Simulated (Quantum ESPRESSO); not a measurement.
Habitual settings against a tight run: NbRu₃ (P1, 8 atoms in the cell)

Self-consistent single point.

```xyz
8
Lattice="5.5604 0.0000 0.0000 -2.7802 4.8155 0.0000 0.0000 0.0000 4.3811" Properties=species:S:1:pos:R:3 pbc="T T T"
Nb     0.0041     3.1998     3.2929
Nb     2.7848     1.6010     1.1038
Ru    -0.0392     1.5815     1.0714
Ru     2.7753     3.2325     3.2709
Ru     4.1864     0.7982     3.2909
Ru    -1.3789     4.0249     1.0863
Ru     1.4038     4.0051     1.1029
Ru     1.3846     0.8189     3.3052
```

Level of theory: LDA (PZ), GBRV 1.5 ultrasoft (LDA) pseudopotentials (plane waves; Quantum ESPRESSO 7.5).

Base settings: ecutwfc = 40 Ry; ecutrho = 320 Ry; occupations = smearing; smearing = methfessel-paxton; degauss = 0.0073499 Ry; potentials = {Nb: nb_lda_v1.uspp.F.UPF, Ru: ru_lda_v1.2.uspp.F.UPF}; K_POINTS = automatic 3 3 4 0 0 0; conv_thr = 1e-10 Ry; mixing_beta = 0.7.

Tight run (finer mesh or higher cutoff; not a proven limit): ecutwfc: 40 Ry → 56 Ry; ecutrho: 320 Ry → 448 Ry; conv_thr: 1e-10 Ry → 7.3e-11 Ry; K_POINTS: automatic 3 3 4 0 0 0 → automatic 5 5 6 0 0 0. It gave Fermi level (on the code's own zero) 21.56 eV; pressure -12.52 GPa; largest force (vector length) 0.457 eV/Å.

Quick runs, as changes from the base:
- A: the base itself
- B: ecutwfc: 40 Ry → 20 Ry; ecutrho: 320 Ry → 160 Ry; K_POINTS: automatic 3 3 4 0 0 0 → automatic 4 4 4 0 0 0
- C: ecutwfc: 40 Ry → 24 Ry; ecutrho: 320 Ry → 192 Ry; conv_thr: 1e-10 Ry → 7.3e-05 Ry; K_POINTS: automatic 3 3 4 0 0 0 → automatic 1 1 1 0 0 0
- D: ecutwfc: 40 Ry → 28 Ry; ecutrho: 320 Ry → 224 Ry; K_POINTS: automatic 3 3 4 0 0 0 → automatic 4 4 4 0 0 0

Energies are extrapolated to zero smearing width, which holds to low order in the width alone (under cold and Methfessel-Paxton smearing the free energy itself is taken).

Dashes: pressure of C, not trusted under this conv_thr with d or f elements; time of C, under 30 s.

The count of work is k-points × plane waves × bands × iterations; it is no time. Core times come from one kind of shared machine and are given to one figure; runs under 30 s give none.

The starting cell comes from a database of computed structures (which also holds hypothetical and non-ambient phases and stackings), without a prior relaxation at this level. Its atoms were displaced at random from the sites of space group no. 194. Spin polarisation is off. In the base run, with a pressure of about -12 GPa the cell is away from its equilibrium volume at this level. Without a gap this mesh is coarse (it stands for a supercell whose shortest vector is 17 Å).

```tsv
run	energy less tight (meV/atom)	pressure less tight (GPa)	largest miss in a force vector (eV/Å)	count of work / tight	core time / tight (rough)
A	-5.2	0.06	0.219	0.16	0.3
B	5426.7	-276.75	0.541	0.12	0.2
C	889.0	–	1.673	0.0021	–
D	254.8	-22.44	0.262	0.18	0.3
```

Among the runs at the tight run's level, the energy misses run from 5.2 to 5426.7 meV/atom.

Left out of this page: 2 runs of the series outside the window shown, repeating another row's setting, or not comparable.
